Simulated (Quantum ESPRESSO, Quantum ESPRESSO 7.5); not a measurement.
# RbZnCl3 (cubic perovskite type): gap and tunnelling decay against the lattice constant

Aim: the equilibrium lattice constant of RbZnCl3 (cubic perovskite type), and how gap and tunnelling decay along [001] change around it.

Main program and level: Quantum ESPRESSO 7.5; plane-wave DFT, PBE, GBRV ultrasoft pseudopotentials.

The structure was built from a prototype and need not be the compound's stable phase.

### Step 1. The structure

The structure is cubic, space group Pm-3m (No. 221). Conventional cell: a = 4.826 Å, b = 4.826 Å, c = 4.826 Å, α = 90.00°, β = 90.00°, γ = 90.00°. Nearest to Rb lie 12 Cl at 3.41 Å. Nearest to Cl lie 2 Zn at 2.41 Å and 4 Rb at 3.41 Å. Nearest to Zn lie 6 Cl at 2.41 Å. Farther neighbours and most contacts between anions are not listed.

As a file:

```cif
data_structure
_symmetry_space_group_name_H-M 'Pm-3m'
_symmetry_Int_Tables_number 221
_cell_length_a 4.8260
_cell_length_b 4.8260
_cell_length_c 4.8260
_cell_angle_alpha 90.000
_cell_angle_beta 90.000
_cell_angle_gamma 90.000
_cell_volume 112.40
loop_
_atom_site_label
_atom_site_type_symbol
_atom_site_symmetry_multiplicity
_atom_site_Wyckoff_symbol
_atom_site_fract_x
_atom_site_fract_y
_atom_site_fract_z
_atom_site_occupancy
Rb1 Rb 1 a 0.00000 0.00000 0.00000 1
Cl1 Cl 3 c 0.50000 0.50000 0.00000 1
Zn1 Zn 1 b 0.50000 0.50000 0.50000 1
```

### Step 2. SCF with pw.x, a = 4.826 Å

pwcond needs a cell whose third axis lies along the current and stands perpendicular to the other two.

Contents of a0.scf.in:

```
&control
  prefix = 'a0.scf'
  outdir = './out'
  pseudo_dir = './pseudo'
  calculation = 'scf'
  tprnfor = .true.
/
&system
  ibrav = 0
  nat = 5
  ntyp = 3
  ecutwfc = 40
  ecutrho = 200
  occupations = 'fixed'
  nbnd = 29
/
&electrons
  conv_thr = 1e-09
  mixing_beta = 0.6
  electron_maxstep = 120
/
ATOMIC_SPECIES
  Rb  85.4678  rb_pbe_v1.uspp.F.UPF
  Cl  35.4500  cl_pbe_v1.4.uspp.F.UPF
  Zn  65.3800  zn_pbe_v1.uspp.F.UPF
CELL_PARAMETERS angstrom
  4.82600000000000 0.00000000000000 0.00000000000000
  0.00000000000000 4.82600000000000 0.00000000000000
  0.00000000000000 0.00000000000000 4.82600000000000
ATOMIC_POSITIONS crystal
  Rb  0.000000000000 0.000000000000 0.000000000000
  Cl  0.500000000000 0.500000000000 0.000000000000
  Zn  0.500000000000 0.500000000000 0.500000000000
  Cl  0.500000000000 0.000000000000 0.500000000000
  Cl  0.000000000000 0.500000000000 0.500000000000
K_POINTS automatic
  6 6 6 0 0 0
```

The run is started by

```console
OMP_NUM_THREADS=1 mpirun -n 4 pw.x -nk 4 -in a0.scf.in > a0.scf.out
```

What it wrote:

```text
Program PWSCF v.7.5 starts
[citation notice left out]

     Parallel version (MPI & OpenMP), running on       4 processor cores
     Number of MPI processes:                 4
     Threads/MPI process:                     1

     MPI processes distributed on     1 nodes
[...]
Current dimensions of program PWSCF are:
     Max number of different atomic species (ntypx) = 10
     Max number of k-points (npk) =  40000
     Max angular momentum in pseudopotentials (lmaxx) =  4
     Message from routine setup:
     using ibrav=0 with symmetry is DISCOURAGED, use correct ibrav instead

     K-points division:     npool     =       4
     Subspace diagonalization in iterative solution of the eigenvalue problem:
     a serial algorithm will be used

     G-vector sticks info
     --------------------
     sticks:   dense  smooth     PW     G-vecs:    dense   smooth      PW
     Sum        1321    1057    317                36257    25821    4169

     Using Slab Decomposition

     bravais-lattice index     =            0
     lattice parameter (alat)  =       9.1198  a.u.
     unit-cell volume          =     758.5052 (a.u.)^3
     number of atoms/cell      =            5
     number of atomic types    =            3
     number of electrons       =        50.00
     number of Kohn-Sham states=           29
     kinetic-energy cutoff     =      40.0000  Ry
     charge density cutoff     =     200.0000  Ry
     scf convergence threshold =      1.0E-09
     mixing beta               =       0.6000
     number of iterations used =            8  plain     mixing
     Exchange-correlation= SLA  PW   PBE  PBE
                           (   1   4   3   4   0   0   0)

     celldm(1)=   9.119818  celldm(2)=   0.000000  celldm(3)=   0.000000
     celldm(4)=   0.000000  celldm(5)=   0.000000  celldm(6)=   0.000000

     crystal axes: (cart. coord. in units of alat)
               a(1) = (   1.000000   0.000000   0.000000 )
               a(2) = (   0.000000   1.000000   0.000000 )
               a(3) = (   0.000000   0.000000   1.000000 )

     reciprocal axes: (cart. coord. in units 2 pi/alat)
               b(1) = (  1.000000  0.000000  0.000000 )
               b(2) = (  0.000000  1.000000  0.000000 )
               b(3) = (  0.000000  0.000000  1.000000 )

     PseudoPot. # 1 for Rb read from file:
     ./pseudo/rb_pbe_v1.uspp.F.UPF
     Pseudo is Ultrasoft + core correction, Zval =  9.0
     Generated by new atomic code, or converted to UPF format
     Using radial grid of  881 points,  6 beta functions with:
                l(1) =   0
                l(2) =   0
                l(3) =   1
                l(4) =   1
                l(5) =   2
                l(6) =   2
     Q(r) pseudized with  8 coefficients,  rinner =    1.900   1.900   1.900
                                                       1.900   1.900

     PseudoPot. # 2 for Cl read from file:
     ./pseudo/cl_pbe_v1.4.uspp.F.UPF
     Pseudo is Ultrasoft + core correction, Zval =  7.0
     Generated by new atomic code, or converted to UPF format
     Using radial grid of  909 points,  6 beta functions with:
                l(1) =   0
                l(2) =   0
                l(3) =   1
                l(4) =   1
                l(5) =   2
                l(6) =   2
     Q(r) pseudized with  8 coefficients,  rinner =    1.300   1.300   1.300
                                                       1.300   1.300

     PseudoPot. # 3 for Zn read from file:
     ./pseudo/zn_pbe_v1.uspp.F.UPF
     Pseudo is Ultrasoft, Zval = 20.0
     Generated by new atomic code, or converted to UPF format
     Using radial grid of  943 points,  6 beta functions with:
                l(1) =   0
                l(2) =   0
                l(3) =   1
                l(4) =   1
                l(5) =   2
                l(6) =   2
     Q(r) pseudized with  8 coefficients,  rinner =    1.100   1.100   1.100
                                                       1.100   1.100

     atomic species   valence    mass     pseudopotential
     Rb                9.00    85.46780     Rb( 1.00)
     Cl                7.00    35.45000     Cl( 1.00)
     Zn               20.00    65.38000     Zn( 1.00)

     48 Sym. Ops., with inversion, found

   Cartesian axes

     site n.     atom                  positions (alat units)
         1        Rb     tau(   1) = (   0.0000000   0.0000000   0.0000000  )
         2        Cl     tau(   2) = (   0.5000000   0.5000000   0.0000000  )
         3        Zn     tau(   3) = (   0.5000000   0.5000000   0.5000000  )
         4        Cl     tau(   4) = (   0.5000000   0.0000000   0.5000000  )
         5        Cl     tau(   5) = (   0.0000000   0.5000000   0.5000000  )

     number of k points=    20
                       cart. coord. in units 2pi/alat
        k(    1) = (   0.0000000   0.0000000   0.0000000), wk =   0.0092593
        k(    2) = (   0.0000000   0.0000000   0.1666667), wk =   0.0555556
        k(    3) = (   0.0000000   0.0000000   0.3333333), wk =   0.0555556
        k(    4) = (   0.0000000   0.0000000  -0.5000000), wk =   0.0277778
        k(    5) = (   0.0000000   0.1666667   0.1666667), wk =   0.1111111
        k(    6) = (   0.0000000   0.1666667   0.3333333), wk =   0.2222222
        k(    7) = (   0.0000000   0.1666667  -0.5000000), wk =   0.1111111
        k(    8) = (   0.0000000   0.3333333   0.3333333), wk =   0.1111111
        k(    9) = (   0.0000000   0.3333333  -0.5000000), wk =   0.1111111
        k(   10) = (   0.0000000  -0.5000000  -0.5000000), wk =   0.0277778
[...]
k(   20) = (  -0.5000000  -0.5000000  -0.5000000), wk =   0.0092593

     Dense  grid:    36257 G-vectors     FFT dimensions: (  45,  45,  45)

     Smooth grid:    25821 G-vectors     FFT dimensions: (  40,  40,  40)

     Estimated max dynamical RAM per process >      66.91 MB

     Estimated total dynamical RAM >     241.07 MB

     Initial potential from superposition of free atoms

     starting charge      49.4943, renormalised to      50.0000

     negative rho (up, down):  1.149E-01 0.000E+00
     Starting wfcs are   35 randomized atomic wfcs

     total cpu time spent up to now is        2.3 secs

     per-process dynamical memory:    59.0 Mb

     Self-consistent Calculation

     iteration #  1     ecut=    40.00 Ry     beta= 0.60
     Davidson diagonalization with overlap
     ethr =  1.00E-02,  avg # of iterations =  3.9

     negative rho (up, down):  1.152E-01 0.000E+00

     total cpu time spent up to now is        3.5 secs

     total energy              =    -614.74466284 Ry
     estimated scf accuracy    <       0.72098653 Ry

     iteration #  2     ecut=    40.00 Ry     beta= 0.60
[...]
negative rho (up, down):  1.143E-01 0.000E+00

[...]
total energy              =    -614.99059788 Ry
     estimated scf accuracy    <       0.54434505 Ry

     iteration #  3     ecut=    40.00 Ry     beta= 0.60
[...]
negative rho (up, down):  1.135E-01 0.000E+00

[...]
total energy              =    -615.08886592 Ry
     estimated scf accuracy    <       0.00472111 Ry

     iteration #  4     ecut=    40.00 Ry     beta= 0.60
[...]
negative rho (up, down):  1.134E-01 0.000E+00

[...]
total energy              =    -615.09100575 Ry
     estimated scf accuracy    <       0.00149791 Ry

     iteration #  5     ecut=    40.00 Ry     beta= 0.60
[...]
negative rho (up, down):  1.133E-01 0.000E+00

[...]
total energy              =    -615.09140144 Ry
     estimated scf accuracy    <       0.00003550 Ry

     iteration #  6     ecut=    40.00 Ry     beta= 0.60
[...]
negative rho (up, down):  1.133E-01 0.000E+00

[...]
total energy              =    -615.09141657 Ry
     estimated scf accuracy    <       0.00000341 Ry

     iteration #  7     ecut=    40.00 Ry     beta= 0.60
[...]
negative rho (up, down):  1.133E-01 0.000E+00

[...]
total energy              =    -615.09141783 Ry
     estimated scf accuracy    <       0.00000155 Ry

     iteration #  8     ecut=    40.00 Ry     beta= 0.60
[...]
negative rho (up, down):  1.133E-01 0.000E+00

[...]
total energy              =    -615.09141819 Ry
     estimated scf accuracy    <          6.8E-09 Ry

     iteration #  9     ecut=    40.00 Ry     beta= 0.60
[...]
negative rho (up, down):  1.133E-01 0.000E+00

[...]
total energy              =    -615.09141820 Ry
     estimated scf accuracy    <       0.00000002 Ry

     iteration # 10     ecut=    40.00 Ry     beta= 0.60
[...]
negative rho (up, down):  1.133E-01 0.000E+00

[...]
End of self-consistent calculation

          k = 0.0000 0.0000 0.0000 (  3239 PWs)   bands (ev):

  -119.5943 -73.7819 -73.7819 -73.7819 -19.6109  -9.7290  -8.6086  -8.6086
    -3.7743  -3.7743  -3.7743  -0.6010  -0.6010  -0.6010  -0.4023  -0.4023
     1.0048   1.0048   1.0048   3.5827   3.5827   3.5827   4.0163   4.0163
     4.0163   6.2433  10.5682  11.2634  11.2634

          k = 0.0000 0.0000 0.1667 (  3227 PWs)   bands (ev):

  -119.5943 -73.7819 -73.7819 -73.7819 -19.6097  -9.6742  -8.6693  -8.6054
    -3.7648  -3.7648  -3.7468  -0.6936  -0.6168  -0.6168  -0.6007  -0.4021
     1.0463   1.0463   1.2502   3.4993   3.5349   3.5349   3.6365   3.9482
     3.9482   6.9010  10.9884  11.5420  11.6232

          k = 0.0000 0.0000 0.3333 (  3234 PWs)   bands (ev):

  -119.5943 -73.7819 -73.7819 -73.7819 -19.6075  -9.5395  -8.8149  -8.5990
    -3.7456  -3.7456  -3.6943  -1.1153  -0.6468  -0.6468  -0.6001  -0.4016
     1.1293   1.1293   1.6548   2.9994   3.3425   3.4480   3.4480   3.8077
     3.8077   8.3178  11.9410  12.2641  12.4683

          k = 0.0000 0.0000-0.5000 (  3250 PWs)   bands (ev):

  -119.5943 -73.7819 -73.7819 -73.7818 -19.6064  -9.4469  -8.9125  -8.5958
    -3.7359  -3.7359  -3.6696  -1.2850  -0.6610  -0.6610  -0.5998  -0.4013
     1.1711   1.1711   1.9165   2.6292   3.2685   3.4109   3.4109   3.7329
     3.7329   9.3383  12.2678  12.9078  13.0075

          k = 0.0000 0.1667 0.1667 (  3227 PWs)   bands (ev):

  -119.5943 -73.7819 -73.7819 -73.7819 -19.6087  -9.6184  -8.6925  -8.6353
    -3.7656  -3.7557  -3.7249  -0.7528  -0.6419  -0.6182  -0.6164  -0.5927
     0.8191   1.0975   1.7573   3.1655   3.4131   3.4883   3.6359   3.8706
     4.0962   7.3645  11.3397  11.8236  11.8594

          k = 0.0000 0.1667 0.3333 (  3245 PWs)   bands (ev):

  -119.5943 -73.7819 -73.7819 -73.7819 -19.6065  -9.4798  -8.8191  -8.6408
    -3.7514  -3.7371  -3.6993  -1.1148  -0.6797  -0.6487  -0.6451  -0.6183
     0.7886   1.2026   2.2828   2.7261   3.2051   3.4030   3.6903   3.7088
     4.0408   8.5835  12.1968  12.4679  12.6313

[...]
highest occupied, lowest unoccupied level (ev):     4.5280    6.2433

!    total energy              =    -615.09141820 Ry
     estimated scf accuracy    <          6.0E-10 Ry

     The total energy is the sum of the following terms:
     one-electron contribution =    -538.76568933 Ry
     hartree contribution      =     286.40203896 Ry
     xc contribution           =     -83.93302714 Ry
     ewald contribution        =    -278.79474069 Ry

     convergence has been achieved in  10 iterations

     negative rho (up, down):  1.133E-01 0.000E+00

     Forces acting on atoms (cartesian axes, Ry/au):

     atom    1 type  1   force =     0.00000000    0.00000000    0.00000000
     atom    2 type  2   force =     0.00000000    0.00000000    0.00000000
     atom    3 type  3   force =     0.00000000    0.00000000    0.00000000
     atom    4 type  2   force =     0.00000000    0.00000000    0.00000000
     atom    5 type  2   force =     0.00000000    0.00000000    0.00000000

     Total force =     0.000000     Total SCF correction =     0.000000

[...]
=------------------------------------------------------------------------------=
   JOB DONE.
=------------------------------------------------------------------------------=
```

Elapsed: 14 s, on 4 MPI ranks of Intel Xeon Platinum 8488C (Sapphire Rapids), shared host; peak memory 0.43 GiB.

Read from the output:

| Item | Value |
| --- | --- |
| free energy | -8368.7451 eV |
| valence top, on the run's zero | 4.528 eV |
| conduction bottom, on the run's zero | 6.243 eV |
| gap by band count | 1.715 eV |

[end of part 1 of 4]

[Logs are printed without paths, hosts, clocks, repeated set-up lines and the standing remarks that a program may print on its own settings, such as how far it seeks lower states.]

[Hosts, paths, dates, database ids (printed as entryN), source tags and the programs' standing remarks are cut or masked in the printed files.]

[Maps of the electrostatic potential energy from the unnamed code leave out the sawtooth potential of an applied field or a dipole correction, so their vacuum need not be flat; planar profiles and work functions include it.]
